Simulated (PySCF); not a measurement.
A series of substituents X on one scaffold: HS-X. Isolated molecules, 0 K electronic values unless said otherwise. One relaxed conformer stands for each flexible species; it need not be the lowest. Strings in code marks are SMILES.

All values below come from B3LYP-D3(BJ)/def2-TZVP (PySCF). B3LYP has the VWN-RPA correlation part, as in Gaussian. Delta-SCF ions had no search for a lower state. Excitations are Tamm–Dancoff values on a coarser integration grid. The basis has no diffuse functions, so Rydberg states are missing or too high.

| species | T1 excitation (TDA) (eV) | S1 oscillator strength | vertical ionisation energy (Delta-SCF) (eV) | S1–T1 gap (TDA) (eV) |
|---|---|---|---|---|
| X = ethyl (`CCS` (C–C–S–H torsion 62°)) | 4.92 | 0.002 | ___ | 0.48 |
| X = isopropyl (`CC(C)S` (C–C–S–H torsion 64°)) | 4.90 | 0.002 | 9.06 | 0.49 |
| X = methoxy | 3.62 | 0.002 | 9.52 | 0.87 |
| X = methoxycarbonyl | 5.44 | 0.000 | ___ | 0.57 |
| X = acetoxy | 3.16 | 0.000 | 9.49 | ___ |
| X = trifluorosilyl | ___ | 0.001 | ___ | 0.56 |
| X = siloxy (`[SiH3]OS` (Si–O–S–H torsion 88°)) | ___ | ___ | 9.53 | 0.83 |
| X = cyclopropyl (`C1C(S)C1` (H–S–C–C torsion 74°)) | 5.06 | ___ | 9.07 | 0.51 |

Q: Complete the blanks.

A: 
- X = ethyl (`CCS` (C–C–S–H torsion 62°)), vertical ionisation energy (Delta-SCF) (eV): 9.21
- X = methoxycarbonyl, vertical ionisation energy (Delta-SCF) (eV): 10.22
- X = acetoxy, S1–T1 gap (TDA) (eV): 0.89
- X = trifluorosilyl, T1 excitation (TDA) (eV): 5.84
- X = trifluorosilyl, vertical ionisation energy (Delta-SCF) (eV): 11.10
- X = siloxy (`[SiH3]OS` (Si–O–S–H torsion 88°)), T1 excitation (TDA) (eV): 3.28
- X = siloxy (`[SiH3]OS` (Si–O–S–H torsion 88°)), S1 oscillator strength: 0.001
- X = cyclopropyl (`C1C(S)C1` (H–S–C–C torsion 74°)), S1 oscillator strength: 0.001
